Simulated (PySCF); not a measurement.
PySCF input for disilanyl anion (H₅Si₂), SMILES [SiH3][SiH2-], charge -1, HF/pcSseg-2. Geometry: PBE0-D3(BJ)/def2-SVPD.

```python
import numpy as np
from pyscf import gto, scf, dft
from pyscf.prop.nmr import rhf as nmr

mol = gto.M(
    atom='''
    Si   -1.09241850    0.00707227   -0.00000000
    Si    1.27242372   -0.13446650    0.00000000
    H    -1.74327897   -0.69262103    1.17960754
    H    -1.74327898   -0.69262105   -1.17960752
    H    -1.81311591    1.34729388   -0.00000001
    H     1.38980039    0.91073371    1.13209200
    H     1.38980038    0.91073369   -1.13209202
    ''',
    basis='pcSseg-2',
    charge=-1,
    spin=0,
    max_memory=1600,
    verbose=3,
)
mf = scf.RHF(mol)
mf.conv_tol = 1e-10
mf.max_cycle = 100
mf.kernel()
n = nmr.NMR(mf)
n.verbose = 2
n.max_cycle_cphf = 60
sigma = n.kernel()
print('atom   isotropic/ppm   span/ppm')
for i, s in enumerate(sigma):
    w = np.linalg.eigvalsh((s + s.T) / 2)
    print(f'{mol.atom_symbol(i):2s}{i + 1:3d} {w.mean():14.3f} {w[2] - w[0]:11.3f}')
```

Program output:

```
converged SCF energy = -580.772730840172
atom   isotropic/ppm   span/ppm
Si  1        463.997     111.172
Si  2        577.039      48.285
H   3         28.735       7.298
H   4         28.735       7.298
H   5         28.192       8.426
H   6         30.544       8.356
H   7         30.544       8.356
```

The run converged.

Cost: about 25 core-seconds (a rough figure).
